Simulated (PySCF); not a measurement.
Gas-phase reaction: 2 Ge2H6 + Si + 3 SiH4 → 4 H3SiGeH3

Method: PySCF energies plus ideal-gas RRHO corrections (1 bar). † marks an energy on the PBE0/def2-TZVP geometry and frequencies; other levels use their own. CCSD(T) freezes the core. 6-31G* has spherical d functions here. Open shells (unrestricted): Si (multiplicity 3, electronic degeneracy 9); the rest are closed-shell singlets. Spin-orbit splitting is ignored; it lowers the true energy and changes the entropy of Si. Ge: all electrons, no relativistic terms. CCSD(T) isn't extrapolated to the basis-set limit; its ΔH°(298 K) is -344.4 kJ in def2-SVP and -378.4 kJ in def2-TZVPP. The harmonic model lacks anharmonicity and excited electronic states, which grow with temperature; levels with a mode under 35 cm⁻¹ are left out. Internal rotation in Ge2H6, H3SiGeH3 is treated as a harmonic vibration of one conformer, which makes the entropy rough.

```json
[
 {"level": "CCSD(T)/def2-TZVPP†", "ΔE electronic, kJ": "-384", "ΔH°(298 K), kJ": "-378", "ΔS°(298 K), J/K": "-211", "ΔG°(2500 K), kJ": "89"},
 {"level": "HF/6-31G*", "ΔE electronic, kJ": "-273", "ΔH°(298 K), kJ": "-267", "ΔS°(298 K), J/K": "-217", "ΔG°(2500 K), kJ": "217"},
 {"level": "HF/def2-TZVP†", "ΔE electronic, kJ": "-273", "ΔH°(298 K), kJ": "-268", "ΔS°(298 K), J/K": "-211", "ΔG°(2500 K), kJ": "200"},
 {"level": "M06-2X/def2-TZVP†", "ΔE electronic, kJ": "-397", "ΔH°(298 K), kJ": "-392", "ΔS°(298 K), J/K": "-211", "ΔG°(2500 K), kJ": "76"},
 {"level": "PBE/def2-SVP", "ΔE electronic, kJ": "-420", "ΔH°(298 K), kJ": "-415", "ΔS°(298 K), J/K": "-210", "ΔG°(2500 K), kJ": "49"},
 {"level": "PBE/def2-TZVP†", "ΔE electronic, kJ": "-419", "ΔH°(298 K), kJ": "-414", "ΔS°(298 K), J/K": "-211", "ΔG°(2500 K), kJ": "54"},
 {"level": "LDA/def2-TZVP†", "ΔE electronic, kJ": "-494", "ΔH°(298 K), kJ": "-489", "ΔS°(298 K), J/K": "-211", "ΔG°(2500 K), kJ": "-21"},
 {"level": "ωB97M-V/def2-TZVP†", "ΔE electronic, kJ": "-404", "ΔH°(298 K), kJ": "-399", "ΔS°(298 K), J/K": "-211", "ΔG°(2500 K), kJ": "69"}
]
```
ΔH° is lowest at LDA/def2-TZVP† and highest at HF/6-31G*. No reference value is set beside these.
